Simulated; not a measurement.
**MnSi structure problem**

A model phase of MnSi is cubic.

Simulated powder pattern, Ag Kα, λ = 0.560885 Å (kinematic, ideal powder, no thermal factors, no anomalous dispersion; the 18 strongest lines at most, above 1 %, up to 2θ = 30°):

```
2θ (°)  I/Imax (%)
------  ----------
11.51           21
13.30          100
18.85           72
22.14          8.0
23.14           25
26.78           11
29.24          2.6
```

What lattice and cell parameters give these lines?

With 1/d² = (h² + k² + l²)/a², the values of sin²θ stand in the ratios 3 : 4 : 8 : 11 : 12 : 16 : 19. Centring F, a = 4.843 Å, b = 4.843 Å, c = 4.843 Å, α = 90.00°, β = 90.00°, γ = 90.00°. Lines: 11.51° (111), 13.30° (200), 18.85° (220), 22.14° (311), 23.14° (222), 26.78° (400), 29.24° (331). The structure behind the pattern has space group Fm-3m (No. 225); the lines alone need not fix it.

The structure was relaxed: PBE, magnetic, in a state not proven the lowest, no dispersion term. These elements were put into this structure type; it need not be a real phase. By spglib and pymatgen, symprec 0.01 Å.
